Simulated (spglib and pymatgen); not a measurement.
## Ca$_{3}$MnNiO$_{6}$ structure problem

An unreduced description of a crystal follows.

```
Ca3MnNiO6
1.0
    4.61384     2.66380     3.55594
   -4.61384     2.66380     3.55594
    0.00000     0.00000    10.66781
Ca Mn Ni O
6 2 2 12
Direct
  0.20614   0.54627   0.26599
  0.84530   0.82460   0.12682
  0.12363   0.54627   0.62682
  0.84530   0.90710   0.76599
  0.76280   0.82460   0.48766
  0.12363   0.46376   0.98766
  0.48447   0.18543   0.87682
  0.48447   0.18543   0.37682
  0.48447   0.18543   0.12682
  0.48447   0.18543   0.62682
  0.60462   0.97489   0.29819
  0.60462   0.51612   0.83530
  0.15378   0.97489   0.16599
  0.36432   0.39597   0.45545
  0.27393   0.85474   0.66599
  0.81516   0.30558   0.33530
  0.36432   0.85474   0.91834
  0.69501   0.06528   0.95545
  0.15378   0.06528   0.41834
  0.69501   0.51612   0.08765
  0.27393   0.30558   0.79819
  0.81516   0.39597   0.58765
```

Problem. Reduce this cell to its standard setting and name the space group.

Solution. Trigonal, point group -3m, Pearson symbol hR22; the primitive cell holds 22 atoms. Sites, in one of the equivalent choices of origin:

Space group R-3c, hexagonal axes (No. 167); a = b = 9.228 Å, c = 10.668 Å, α = β = 90.00°, γ = 120.00°

| atom | site | symmetry | x | y | z |
|---|---|---|---|---|---|
| Ca | 18e | .2 | 0.3608 | 0.3608 | 0.7500 |
| Mn | 6b | -3. | 0.0000 | 0.0000 | 0.0000 |
| Ni | 6a | 32 | 0.0000 | 0.0000 | 0.2500 |
| O | 36f | 1 | 0.1804 | 0.0301 | 0.1088 |

The structure is the DFT-relaxed one (GGA, GGA+U or r2SCAN) of Materials Project entry mp-22533. Worked out with spglib and pymatgen to 0.01 Å.
